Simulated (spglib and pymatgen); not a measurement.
Space group P4/mmm (No. 123); a = 4.016 Å, b = 4.016 Å, c = 7.034 Å, α = 90.00°, β = 90.00°, γ = 90.00°

| atom | site | symmetry | x | y | z |
|---|---|---|---|---|---|
| In | 1c | 4/mmm | 0.5000 | 0.5000 | 0.0000 |
| As | 1b | 4/mmm | 0.0000 | 0.0000 | 0.5000 |
| Pd | 4i | 2mm. | 0.0000 | 0.5000 | 0.2887 |
| Pd | 1a | 4/mmm | 0.0000 | 0.0000 | 0.0000 |

All In atoms are moved by 0.15 Å along [111], the rest is kept.

Q: Give the symmetry of the changed crystal and its independent sites.

A: Monoclinic, point group m (order 2, from 16), Pearson symbol mS14. Sites in one of the equivalent settings:

Space group Cm (No. 8); a = 5.680 Å, b = 5.680 Å, c = 7.034 Å, α = 90.00°, β = 90.00°, γ = 90.00°

| atom | site | symmetry | x | y | z |
|---|---|---|---|---|---|
| In | 2a | m | 0.0166 | 0.5000 | 0.0166 |
| As | 2a | m | 0.5000 | 0.5000 | 0.5000 |
| Pd | 4b | 1 | 0.2500 | 0.2500 | 0.2887 |
| Pd | 4b | 1 | 0.2500 | 0.2500 | 0.7113 |
| Pd | 2a | m | 0.0000 | 0.0000 | 0.0000 |

The structure is the DFT-relaxed one (GGA, GGA+U or r2SCAN) of Materials Project entry mp-1025293. Analysis: spglib and pymatgen, 0.01 Å.
